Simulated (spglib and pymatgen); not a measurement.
```
CELL_PARAMETERS angstrom
      0.00000     4.75953     4.75953
      4.75953     0.00000     4.75953
      4.75953     4.75953     0.00000
ATOMIC_POSITIONS crystal
  Cs 0.75000 0.75000 0.75000
  Cs 0.25000 0.25000 0.25000
  Rb 0.50000 0.50000 0.50000
  Sc 0.00000 0.00000 0.00000
  F  0.78518 0.21482 0.21482
  F  0.21482 0.78518 0.78518
  F  0.21482 0.78518 0.21482
  F  0.78518 0.21482 0.78518
  F  0.21482 0.21482 0.78518
  F  0.78518 0.78518 0.21482
```

Write the same structure as an XYZ file.


```xyz
10
Lattice="0.0000 4.7595 4.7595 4.7595 0.0000 4.7595 4.7595 4.7595 0.0000" Properties=species:S:1:pos:R:3 pbc="T T T"
Cs     7.1393     7.1393     7.1393
Cs     2.3798     2.3798     2.3798
Rb     4.7595     4.7595     4.7595
Sc     0.0000     0.0000     0.0000
F      2.0449     4.7595     4.7595
F      7.4742     4.7595     4.7595
F      4.7595     2.0449     4.7595
F      4.7595     7.4742     4.7595
F      4.7595     4.7595     2.0449
F      4.7595     4.7595     7.4742
```

Coordinates from mp-1111963 of the Materials Project (computed, not measured). By spglib and pymatgen, symprec 0.01 Å.
